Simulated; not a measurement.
**MgSe: one structure**

An unreduced description of a crystal follows.

```xyz
2
Lattice="2.1111 -3.8263 -2.7466 3.8014 0.1845 0.0278 -0.0586 0.6920 3.4166" Properties=species:S:1:pos:R:3 pbc="T T T"
Mg     2.8174    -2.0131    -0.1454
Se     0.8367    -0.6839     1.3303
```

Task: Find the space group, the conventional cell and the occupied Wyckoff positions.

Result: Hexagonal, point group -6m2, Pearson symbol hP2; the primitive cell holds 2 atoms. Sites, in one of the equivalent choices of origin:

Space group P-6m2 (No. 187); a = 3.8060 Å, b = 3.8060 Å, c = 3.4865 Å, α = 90.00°, β = 90.00°, γ = 120.00°

```
atom  site  symmetry       x       y       z
----  ----  --------  ------  ------  ------
Mg      1a      -6m2  0.0000  0.0000  0.0000
Se      1f      -6m2  0.6667  0.3333  0.5000
```

Relaxed structure: PBE, not spin-polarised, no dispersion term. This is a model phase: the elements were set into a structure type, and it need not exist. Analysis: spglib and pymatgen, 0.01 Å.
